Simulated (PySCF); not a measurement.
Gas-phase reaction: GeHCl3 + 2 H = GeH3Cl + Cl2

Energies from PySCF (xtb for GFN2), thermal terms from the rigid-rotor harmonic-oscillator model, ideal gas at 1 bar. † marks an energy on the PBE0/def2-TZVP geometry and frequencies; other levels use their own. CCSD(T) freezes the core. Open shells (unrestricted): H (multiplicity 2); the rest are closed-shell singlets. GFN2 has no spin-polarisation term. B3LYP is the form with VWN-RPA correlation. Ge: all electrons, no relativistic terms. CCSD(T) isn't extrapolated to the basis-set limit; its ΔH°(298 K) is -104.1 kJ in def2-SVP and -128.2 kJ in def2-TZVPP. The harmonic model lacks anharmonicity and excited electronic states, which grow with temperature; levels with a mode under 35 cm⁻¹ are left out.

ΔH° and ΔS° at 298 K: B3LYP/def2-TZVP† -156 kJ, -72 J/K; BLYP/def2-TZVP† -162 kJ, -72 J/K; CCSD(T)/def2-SVP† -104 kJ, -72 J/K; GFN2-xTB -247 kJ, -79 J/K; PBE/def2-TZVP† -133 kJ, -72 J/K.

Q: With the heat capacities included, give log10 K (1 bar) at 600, 1000, 1200, 1600, 1800 K from B3LYP/def2-TZVP†, BLYP/def2-TZVP†, CCSD(T)/def2-SVP†, GFN2-xTB, PBE/def2-TZVP†.

A: 
| T (K) | B3LYP/def2-TZVP† | BLYP/def2-TZVP† | CCSD(T)/def2-SVP† | GFN2-xTB | PBE/def2-TZVP† |
|---|---|---|---|---|---|
| 600 | 9.5 | 10.0 | 5.0 | 17.1 | 7.5 |
| 1000 | 3.6 | 3.9 | 0.9 | 8.0 | 2.4 |
| 1200 | 2.1 | 2.4 | -0.1 | 5.7 | 1.1 |
| 1600 | 0.2 | 0.4 | -1.5 | 2.8 | -0.6 |
| 1800 | -0.5 | -0.3 | -2.0 | 1.8 | -1.1 |
